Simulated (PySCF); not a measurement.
Gas-phase reaction: 4 CH3SH + C4H8 (cis-2-butene) ⇌ 4 (CH3)2S

Method: PySCF energies plus ideal-gas RRHO corrections (1 bar). † marks an energy on the PBE0/def2-TZVP geometry and frequencies; other levels use their own. CCSD(T) freezes the core. 6-31G* has spherical d functions here. All species are closed-shell singlets. CCSD(T) isn't extrapolated to the basis-set limit.

PBE0/def2-QZVP† gives ΔH°(298 K) = -65 kJ.

**Question.** What do ωB97X-V/def2-TZVP†, CCSD(T)/def2-SVP†, HF/6-31G* give?

**Answer.** ωB97X-V/def2-TZVP†: -70 kJ; CCSD(T)/def2-SVP†: -16 kJ; HF/6-31G*: -57 kJ. For scale, ΔH°(298 K) is -65 kJ at this level, -62 kJ at ωB97M-V/def2-TZVP†, and runs from -87 to -16 kJ over the 19 levels computed.
